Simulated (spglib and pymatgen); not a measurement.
## CaPd3O4: a form to analyse

An unreduced description of a crystal follows.

```xyz
16
Lattice="-3.7973 -7.1681 0.8578 -4.8633 2.7482 1.4367 -7.8591 -0.7245 -2.0610" Properties=species:S:1:pos:R:3 pbc="T T T"
Ca   -12.6109    -1.3232     0.0255
Ca   -12.0779    -6.2814    -0.2640
O     -9.9128    -5.1764    -0.8376
O     -8.4149    -3.4400     0.9112
O     -6.5162     0.1441     0.4823
O     -5.9832    -4.8141     0.1929
O     -8.0141    -1.5923    -1.2665
O    -10.4458    -0.2182    -0.5481
O     -4.0846    -1.2300    -0.2360
O    -12.3444    -3.8023    -0.1192
Pd    -6.4501    -3.2589     1.4265
Pd    -6.9325    -6.6061     0.4073
Pd    -6.0494    -1.4112    -0.7513
Pd    -9.4303    -1.8291     0.1816
Pd    -9.3642    -5.2320     1.1257
Pd    -3.0691    -2.8409     0.4937
```

Q: What is the symmetry of this crystal? Give space group, standard cell and sites.

A: Cubic, point group m-3m, Pearson symbol cP16; the primitive cell holds 16 atoms. Sites, in one of the equivalent choices of origin:

Space group Pm-3n (No. 223); a = b = c = 5.7679 Å, α = β = γ = 90.00°

| atom | site | symmetry | x | y | z |
|---|---|---|---|---|---|
| Ca | 2a | m-3. | 0.0000 | 0.0000 | 0.0000 |
| Pd | 6c | -4m.2 | 0.0000 | 0.5000 | 0.2500 |
| O | 8e | .32 | 0.2500 | 0.2500 | 0.2500 |

Coordinates from mp-3315 of the Materials Project (computed, not measured). Analysis: spglib and pymatgen, 0.01 Å.
